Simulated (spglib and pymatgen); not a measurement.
```cif
data_I3O9Rb3
_chemical_formula_sum 'Rb3 I3 O9'
_space_group_name_H-M_alt 'R3m :H'
_space_group_IT_number 160
_space_group_name_Hall 'R 3 -2"'
_cell_length_a 6.37546
_cell_length_b 6.37546
_cell_length_c 7.86633
_cell_angle_alpha 90.000
_cell_angle_beta 90.000
_cell_angle_gamma 120.000
loop_
_atom_site_label
_atom_site_type_symbol
_atom_site_symmetry_multiplicity
_atom_site_Wyckoff_symbol
_atom_site_fract_x
_atom_site_fract_y
_atom_site_fract_z
_atom_site_occupancy
Rb1 Rb 3 a 0.00000 0.00000 0.51564 1
I1 I 3 a 0.00000 0.00000 0.00105 1
O1 O 9 b 0.37694 0.18847 0.22500 1
```

**Question.** Do the factor-group analysis of the Γ-point phonons.

**Answer.** Point group 3m, 5 atoms in the primitive cell, 15 modes. Γ = 4A1 + A2 + 5E. Acoustic: A1 + E. IR active: 3A1 + 4E. Raman active: 3A1 + 4E. Silent: A2. (Labels as in phonopy's character tables, standard setting.)

Structure: Materials Project mp-27193, relaxed with DFT. Analysis: spglib and pymatgen, 0.01 Å.
